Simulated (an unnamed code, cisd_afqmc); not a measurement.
Species: C2H2, charge 0, singlet.
wB97X-D3(BJ)/def2-SVP geometry:
```xyz
4

C     -0.6968    -0.2213    -0.0955
C      0.4637     0.1525     0.1999
H      1.4616     0.4747     0.4740
H     -0.0634    -0.0621    -1.1005
```
Charge 0, spin multiplicity 1.

Total energies in cc-pVTZ, 10 correlated electrons, 2 frozen orbitals. Radicals and triplets start from unrestricted determinants; spin-orbit coupling is neglected. Cores are frozen in correlated methods. No relativity. The Monte Carlo rows (phaseless AFQMC, CISD trial, step 0.005/hartree) carry one-sigma bars that omit the constraint's bias. Outlying blocks are dropped, and bars are widened where a walk drifts. Over all cases where full CI ran beside it in this data, AFQMC minus full CI had a median of +0.1 mEh and passed +0.4 mEh in a tenth of the cases.

| method | program | energy (Eh) | minus AFQMC/CISD (mEh) |
|---|---|---|---|
| HF | unnamed code | -76.77323 | 339.8 ± 0.2 |
| MP2 | unnamed code | -77.07867 | 34.3 ± 0.2 |
| CCSD | unnamed code | -77.09504 | 17.9 ± 0.2 |
| CCSD(T) | unnamed code | -77.11226 | 0.7 ± 0.2 |
| AFQMC/CISD | cisd_afqmc | -77.1130 ± 0.0002 | 0.0 |

The unnamed code is a quantum-chemistry and plane-wave program.
